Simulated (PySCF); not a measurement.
Gas-phase reaction: 2 BF₃ + 3 B₂O = B₂O₃ + 6 BF

Computed with PySCF and rigid-rotor harmonic-oscillator thermochemistry at 1 bar. Table values come from the NASA 1993 polynomials. After a fit of one offset per element over all species, the range-separated, M06-2X, PBE0/def2-QZVP and CCSD(T)/def2-TZVPP enthalpies, where run, lie to one side of the table for B₂O (+77 kJ/mol): a fault of the table's entry, another state or a shared error of the levels is possible; this was not checked at source. † marks an energy on the PBE0/def2-TZVP geometry and frequencies; other levels use their own. CCSD(T) freezes the core. 6-31G* has spherical d functions here. All species are closed-shell singlets. B3LYP is the form with VWN-RPA correlation. For this reaction the table lies outside the span of B3LYP, CCSD(T), M06-2X, MP2, PBE0, r2SCAN, ωB97M-V, ωB97X-V in their largest bases here; which side is off was not settled. CCSD(T) isn't extrapolated to the basis-set limit. Strong static correlation: B₂O. The table's entry may be an old estimate for B₂O, B₂O₃, BF (not checked at source).

CCSD(T)/def2-SVP† gives ΔH°(298 K) = 266.0 kJ.

Task: What does B3LYP/6-31G* give, and where does the table lie?

Result: B3LYP/6-31G*: 285.6 kJ. Table: 451.2 kJ.
